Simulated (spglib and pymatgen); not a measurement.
**BaYb2O4 in Pnma**

Space group Pnma (No. 62); a = 10.3741 Å, b = 3.5445 Å, c = 12.1152 Å, α = 90.00°, β = 90.00°, γ = 90.00°

```csv
atom,site,symmetry,x,y,z
Ba,4c,.m.,0.2485,0.2500,0.1541
Yb,4c,.m.,0.0780,0.2500,0.8912
Yb,4c,.m.,0.0790,0.2500,0.3924
O,4c,.m.,0.4838,0.2500,0.2780
O,4c,.m.,0.0699,0.2500,0.5804
O,4c,.m.,0.1185,0.7500,0.0176
O,4c,.m.,0.2133,0.7500,0.3333
```

Q: Generate every atomic position in the conventional cell.

A: 28 atoms, in fractional coordinates:

```json
[
 {"atom": "Ba", "x": "0.2485", "y": "0.2500", "z": "0.1541"},
 {"atom": "Ba", "x": "0.2515", "y": "0.7500", "z": "0.6541"},
 {"atom": "Ba", "x": "0.7485", "y": "0.2500", "z": "0.3459"},
 {"atom": "Ba", "x": "0.7515", "y": "0.7500", "z": "0.8459"},
 {"atom": "Yb", "x": "0.0780", "y": "0.2500", "z": "0.8912"},
 {"atom": "Yb", "x": "0.4220", "y": "0.7500", "z": "0.3912"},
 {"atom": "Yb", "x": "0.5780", "y": "0.2500", "z": "0.6088"},
 {"atom": "Yb", "x": "0.9220", "y": "0.7500", "z": "0.1088"},
 {"atom": "Yb", "x": "0.0790", "y": "0.2500", "z": "0.3924"},
 {"atom": "Yb", "x": "0.4210", "y": "0.7500", "z": "0.8924"},
 {"atom": "Yb", "x": "0.5790", "y": "0.2500", "z": "0.1076"},
 {"atom": "Yb", "x": "0.9210", "y": "0.7500", "z": "0.6076"},
 {"atom": "O", "x": "0.0162", "y": "0.7500", "z": "0.7780"},
 {"atom": "O", "x": "0.4838", "y": "0.2500", "z": "0.2780"},
 {"atom": "O", "x": "0.5162", "y": "0.7500", "z": "0.7220"},
 {"atom": "O", "x": "0.9838", "y": "0.2500", "z": "0.2220"},
 {"atom": "O", "x": "0.0699", "y": "0.2500", "z": "0.5804"},
 {"atom": "O", "x": "0.4301", "y": "0.7500", "z": "0.0804"},
 {"atom": "O", "x": "0.5699", "y": "0.2500", "z": "0.9196"},
 {"atom": "O", "x": "0.9301", "y": "0.7500", "z": "0.4196"},
 {"atom": "O", "x": "0.1185", "y": "0.7500", "z": "0.0176"},
 {"atom": "O", "x": "0.3815", "y": "0.2500", "z": "0.5176"},
 {"atom": "O", "x": "0.6185", "y": "0.7500", "z": "0.4824"},
 {"atom": "O", "x": "0.8815", "y": "0.2500", "z": "0.9824"},
 {"atom": "O", "x": "0.2133", "y": "0.7500", "z": "0.3333"},
 {"atom": "O", "x": "0.2867", "y": "0.2500", "z": "0.8333"},
 {"atom": "O", "x": "0.7133", "y": "0.7500", "z": "0.1667"},
 {"atom": "O", "x": "0.7867", "y": "0.2500", "z": "0.6667"}
]
```

The structure is the DFT-relaxed one (GGA, GGA+U or r2SCAN) of Materials Project entry mp-754422. (spglib and pymatgen; tolerance 0.01 Å.)
